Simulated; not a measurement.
The pair A = PH3 (SMILES P) (first 4 atoms), B = CH5N (SMILES CN); geometry from B3LYP-D3(BJ)/def2-TZVP.
(charge 0, multiplicity 1):
```xyz
11

P      0.4659     0.0437     0.2728
H     -0.9130    -0.1779     0.0470
H      0.2789     1.3565     0.7659
H      0.7085     0.4801    -1.0611
C      0.3803     0.4707     3.9316
N     -0.6627    -0.2395     3.1930
H      0.1765     1.5422     3.8987
H      1.3393     0.3069     3.4380
H      0.4840     0.1772     4.9842
H     -1.5724    -0.0886     3.6118
H     -0.4915    -1.2376     3.1976
```

Correlated levels freeze the cores. MP2 and its Hartree–Fock in aug-cc-pV(T+d)Z are density fitted.

Codes used: unnamed code (Gaussian orbitals). Values without a source in brackets are computed.

The counterpoise-corrected interaction energy is E(AB) − E(A in the pair's basis) − E(B in the pair's basis). Total energies (hartree):

```csv
level,AB,A in the pair's basis,B in the pair's basis
HF/aug-cc-pV(D+d)Z,-437.7081488,-342.4777548,-95.2309878
MP2/aug-cc-pV(D+d)Z,-438.1976256,-342.6204455,-95.5739973
HF/aug-cc-pV(T+d)Z,-437.7454059,-342.4905437,-95.2555047
MP2/aug-cc-pV(T+d)Z,-438.3351553,-342.6641064,-95.6672845
CCSD(T)/aug-cc-pV(D+d)Z,-438.2720859,-342.6551962,-95.6140424
```

### Question
Work out the counterpoise-corrected interaction energy at the basis-set limit: extrapolate the MP2 correlation part as X⁻³, take Hartree–Fock from the larger set, and add the CCSD(T) − MP2 difference of aug-cc-pV(D+d)Z.

### Answer

1. Differences (1 hartree = 627.509 kcal/mol): HF/aug-cc-pV(D+d)Z 0.373; MP2/aug-cc-pV(D+d)Z -1.997; HF/aug-cc-pV(T+d)Z 0.403; MP2/aug-cc-pV(T+d)Z -2.362; CCSD(T)/aug-cc-pV(D+d)Z -1.787.
2. Correlation parts, MP2 less HF: -2.370 in aug-cc-pV(D+d)Z (X = 2), -2.765 in aug-cc-pV(T+d)Z (X = 3).
3. Limit (3³·(-2.765) − 2³·(-2.370))/(3³ − 2³) = -2.932; with HF/aug-cc-pV(T+d)Z it gives -2.529.
4. CCSD(T) less MP2 in aug-cc-pV(D+d)Z: 0.211.
Result: -2.32 kcal/mol, against -2.00 at MP2/aug-cc-pV(D+d)Z. It is an estimate of this method's limit, not of the exact value.

The program is a code for electronic structure.
